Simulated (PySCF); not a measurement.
Gas-phase reaction: 2 H3SiGeH3 + 4 Si = Ge2H6 + 6 SiH

Energies from PySCF, thermal terms from the rigid-rotor harmonic-oscillator model, ideal gas at 1 bar. † marks an energy on the PBE0/def2-TZVP geometry and frequencies; other levels use their own. CCSD(T) freezes the core. 6-31G* has spherical d functions here. Open shells (unrestricted): Si (multiplicity 3, electronic degeneracy 9), SiH (multiplicity 2, electronic degeneracy 4); the rest are closed-shell singlets. Spin-orbit splitting is ignored; it lowers the true energy and changes the entropy of Si, SiH. B3LYP is the form with VWN-RPA correlation. Ge: all electrons, no relativistic terms. CCSD(T) isn't extrapolated to the basis-set limit; its ΔH°(298 K) is 359.1 kJ in def2-SVP and 347.4 kJ in def2-TZVPP. The harmonic model lacks anharmonicity and excited electronic states, which grow with temperature; levels with a mode under 35 cm⁻¹ are left out. Internal rotation in H3SiGeH3, Ge2H6 is treated as a harmonic vibration of one conformer, which makes the entropy rough. Warning, large T1 diagnostic: SiH (CCSD(T)/def2-TZVPP†).

```tsv
level	ΔE electronic, kJ	ΔH°(298 K), kJ	ΔS°(298 K), J/K	ΔG°(1600 K), kJ
B3LYP/6-31G*	363	317	231	-35
CCSD(T)/def2-TZVPP†	391	347	230	-2
PBE/def2-TZVP†	374	330	230	-19
PBE0/def2-TZVP	397	353	230	4
ωB97M-V/def2-TZVP†	366	322	230	-27
```
ΔH° is lowest at B3LYP/6-31G* and highest at PBE0/def2-TZVP. No reference value is set beside these.
